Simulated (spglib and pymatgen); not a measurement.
**Ca(SiRh)$_{2}$ in I4/mmm**

Space group I4/mmm (No. 139); a = b = 4.082 Å, c = 9.989 Å, α = β = γ = 90.00°

| atom | site | symmetry | x | y | z |
|---|---|---|---|---|---|
| Ca | 2a | 4/mmm | 0.0000 | 0.0000 | 0.0000 |
| Si | 4e | 4mm | 0.0000 | 0.0000 | 0.3726 |
| Rh | 4d | -4m2 | 0.0000 | 0.5000 | 0.2500 |

### Question
Generate every atomic position in the conventional cell.

### Answer
10 atoms, in fractional coordinates:

```csv
atom,x,y,z
Ca,0.0000,0.0000,0.0000
Ca,0.5000,0.5000,0.5000
Si,0.0000,0.0000,0.3726
Si,0.0000,0.0000,0.6274
Si,0.5000,0.5000,0.1274
Si,0.5000,0.5000,0.8726
Rh,0.0000,0.5000,0.2500
Rh,0.0000,0.5000,0.7500
Rh,0.5000,0.0000,0.2500
Rh,0.5000,0.0000,0.7500
```

Coordinates from mp-1069956 of the Materials Project (computed, not measured). Analysis: spglib and pymatgen, 0.01 Å.
